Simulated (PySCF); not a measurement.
Gas-phase reaction: 3 CH2FCF3 = 2 CH3CF3 + 3 F2 + 2 C

Method: PySCF energies plus ideal-gas RRHO corrections (1 bar). † marks an energy on the PBE0/def2-TZVP geometry and frequencies; other levels use their own. CCSD(T) freezes the core. 6-31G* has spherical d functions here. Open shells (unrestricted): C (multiplicity 3, electronic degeneracy 9); the rest are closed-shell singlets. Spin-orbit splitting is ignored; it lowers the true energy and changes the entropy of C. B3LYP is the form with VWN-RPA correlation. CCSD(T) isn't extrapolated to the basis-set limit; its ΔH°(298 K) is 2612.1 kJ in def2-SVP and 2610.8 kJ in def2-TZVPP. The harmonic model lacks anharmonicity and excited electronic states, which grow with temperature; levels with a mode under 35 cm⁻¹ are left out. Internal rotation in CH2FCF3, CH3CF3 is treated as a harmonic vibration of one conformer, which makes the entropy rough.

```
level               ΔE electronic, kJ  ΔH°(298 K), kJ  ΔS°(298 K), J/K  ΔG°(1800 K), kJ
------------------  -----------------  --------------  ---------------  ---------------
B3LYP/6-31G*                     2676            2631              544             1642
CCSD(T)/def2-SVP†                2658            2612              547             1618
HF/6-31G*                        2482            2429              550             1423
r2SCAN/def2-TZVP†                2727            2681              547             1687
ωB97M-V/def2-TZVP†               2730            2684              547             1691
```
ΔH° is lowest at HF/6-31G* and highest at ωB97M-V/def2-TZVP†. No reference value is set beside these.
